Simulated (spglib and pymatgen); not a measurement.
```
CELL_PARAMETERS angstrom
     -2.16970     2.16970     7.42235
      2.16970    -2.16970     7.42235
      2.16970     2.16970    -7.42235
ATOMIC_POSITIONS crystal
  Eu 0.08254 0.08254 0.00000
  Eu 0.83254 0.33254 0.50000
  Al 0.66521 0.66521 0.00000
  Al 0.41521 0.91521 0.50000
  Ge 0.49925 0.49925 0.00000
  Ge 0.24925 0.74925 0.50000
```

### Question
Compute the reciprocal basis b1, b2, b3 (a_i·b_j = 2π δ_ij).

### Answer
rows in 1/Å:
```
0.0000  1.4479  0.4233
1.4479  0.0000  0.4233
1.4479  1.4479  0.0000
```

Zone volume 1.775 Å⁻³.

### Question
Reduce the Γ-centred 8×8×8 Monkhorst–Pack mesh by symmetry and time reversal: how many points are left?

### Answer
59 of 512.

Coordinates from mp-1206175 of the Materials Project (computed, not measured). By spglib and pymatgen, symprec 0.01 Å.
